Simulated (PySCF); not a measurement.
Gas-phase reaction: 4 Cl2 + 2 CH3Cl + C3H4 (allene) = 5 CH2Cl2

Method: PySCF energies (xtb for GFN2) plus ideal-gas RRHO corrections (1 bar). 'Table' is the NASA 1993 thermochemical table (part measured, part estimated). † marks an energy on the PBE0/def2-TZVP geometry and frequencies; other levels use their own. 6-31G* has spherical d functions here. All species are closed-shell singlets. B3LYP is the form with VWN-RPA correlation. The harmonic model lacks anharmonicity and excited electronic states, which grow with temperature; levels with a mode under 35 cm⁻¹ are left out.

log10 K (1 bar standard state):

```json
[
 {"T (K)": "600", "table": "30.6", "B3LYP/def2-TZVP†": "24.9", "BLYP/def2-TZVP†": "21.0", "GFN2-xTB": "13.1", "HF/6-31G*": "36.5"},
 {"T (K)": "1400", "table": "5.4", "B3LYP/def2-TZVP†": "3.1", "BLYP/def2-TZVP†": "1.4", "GFN2-xTB": "-1.7", "HF/6-31G*": "7.9"},
 {"T (K)": "1600", "table": "3.1", "B3LYP/def2-TZVP†": "1.1", "BLYP/def2-TZVP†": "-0.4", "GFN2-xTB": "-3.0", "HF/6-31G*": "5.2"},
 {"T (K)": "1800", "table": "1.3", "B3LYP/def2-TZVP†": "-0.5", "BLYP/def2-TZVP†": "-1.8", "GFN2-xTB": "-4.0", "HF/6-31G*": "3.2"},
 {"T (K)": "2000", "table": "-0.1", "B3LYP/def2-TZVP†": "-1.7", "BLYP/def2-TZVP†": "-2.9", "GFN2-xTB": "-4.8", "HF/6-31G*": "1.5"}
]
```
Ten kJ in ΔG° is worth 0.87 decades in K at 600 K and 0.26 at 2000 K.
